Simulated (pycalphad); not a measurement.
An equivalent pycalphad script:

```python
from pycalphad import Database, equilibrium, calculate, variables as v
import numpy as np
db = Database('COST507.tdb')
comps = ['NI', 'CU', 'VA']
phases = ['FCC_A1', 'LIQUID']
eq = equilibrium(db, comps, phases, {v.X('CU'): 0.0258, v.T: np.arange(1900, 499, -25), v.P: 101325, v.N: 1}, output=['HM', 'SM'])
```

All values are pycalphad results on the COST 507 light-alloy database (1999) (1 atm), not direct measurements. The data set is of 1999 and partly superseded. Phase fractions are per mole of atoms. Kinetics are ignored, which matters at the lower temperatures.

Results at three of the temperatures:

```
T = 1125.00 K, P = 101325 Pa, N = 1 mol of atoms
G = -54203 J/mol, H = 25931 J/mol, S = 71.23 J/(mol K)  (SER reference)
chemical potentials (J/mol): Ni -53605, Cu -76769
phase             fraction      x(Ni)      x(Cu)
FCC_A1              1.0000     0.9742     0.0258
```

```
T = 800.00 K, P = 101325 Pa, N = 1 mol of atoms
G = -32728 J/mol, H = 15632 J/mol, S = 60.45 J/(mol K)  (SER reference)
chemical potentials (J/mol): Ni -32358, Cu -46727
phase             fraction      x(Ni)      x(Cu)
FCC_A1              1.0000     0.9742     0.0258
```

```
T = 750.00 K, P = 101325 Pa, N = 1 mol of atoms
G = -29754 J/mol, H = 14108 J/mol, S = 58.48 J/(mol K)  (SER reference)
chemical potentials (J/mol): Ni -29420, Cu -42364
phase             fraction      x(Ni)      x(Cu)
FCC_A1              1.0000     0.9742     0.0258
```

Changes of the phase set, refined by bisection:

```tsv
T (K)	phases above	phases below
1720.6	liquid	fcc + liquid
1718.4	fcc + liquid	fcc
```

FCC_A1 is fcc.
